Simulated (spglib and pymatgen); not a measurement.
# DyInCu4: a form to analyse

Here is the system:

```
DyInCu4
1.0
    0.00000     3.58183     3.58183
    3.58183     0.00000     3.58183
    3.58183     3.58183     0.00000
Dy In Cu
1 1 4
Direct
  0.00000   0.00000   0.00000
  0.25000   0.25000   0.25000
  0.62471   0.12587   0.62471
  0.62471   0.62471   0.12587
  0.62471   0.62471   0.62471
  0.12587   0.62471   0.62471
```

**Question.** Find the space group, the conventional cell and the occupied Wyckoff positions.

**Answer.** Cubic, point group -43m, Pearson symbol cF24; the primitive cell holds 6 atoms. Sites, in one of the equivalent choices of origin:

Space group F-43m (No. 216); a = b = c = 7.1637 Å, α = β = γ = 90.00°

```csv
atom,site,symmetry,x,y,z
Dy,4a,-43m,0.0000,0.0000,0.0000
In,4d,-43m,0.7500,0.7500,0.7500
Cu,16e,.3m,0.3753,0.3753,0.3753
```

Coordinates from mp-1080384 of the Materials Project (computed, not measured). Worked out with spglib and pymatgen to 0.01 Å.
